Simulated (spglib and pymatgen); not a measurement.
KNa₄Cl₅ structure problem

This cell was written in a non-standard basis with a shifted origin.

```xyz
10
Lattice="4.9292 -4.0439 -8.7097 -13.4698 0.0000 0.0000 11.6641 -2.0219 -8.7097" Properties=species:S:1:pos:R:3 pbc="T T T"
Cl     7.5094    -2.9194    -8.4229
Cl    11.2060    -2.9194   -10.0396
Cl     3.8128    -2.9194    -6.8062
Cl    12.0038    -4.9413   -13.7588
Cl     3.0151    -0.8975    -3.0870
K      3.2391    -4.9413   -12.7777
Na    -5.4139    -0.8975    -2.2552
Na     6.9629    -4.9413   -14.5905
Na    -1.0161    -2.9194    -7.5699
Na     2.5652    -2.9194    -9.2758
```

### Question
What is the symmetry of this crystal? Give space group, standard cell and sites.

### Answer
Monoclinic, point group 2/m, Pearson symbol mS20; the primitive cell holds 10 atoms. Sites, in one of the equivalent choices of origin:

Space group C2/m (No. 12); a = 13.4698 Å, b = 4.0439 Å, c = 10.0078 Å, α = 90.00°, β = 119.51°, γ = 90.00°

```csv
atom,site,symmetry,x,y,z
K,2a,2/m,0.0000,0.0000,0.0000
Na,4i,m,0.0971,0.5000,0.4021
Na,4i,m,0.2003,0.0000,0.7919
Cl,4i,m,0.2065,0.0000,0.3144
Cl,4i,m,0.3905,0.0000,0.1126
Cl,2c,2/m,0.5000,0.5000,0.5000
```

Coordinates from mp-1223378 of the Materials Project (computed, not measured). (spglib and pymatgen; tolerance 0.01 Å.)
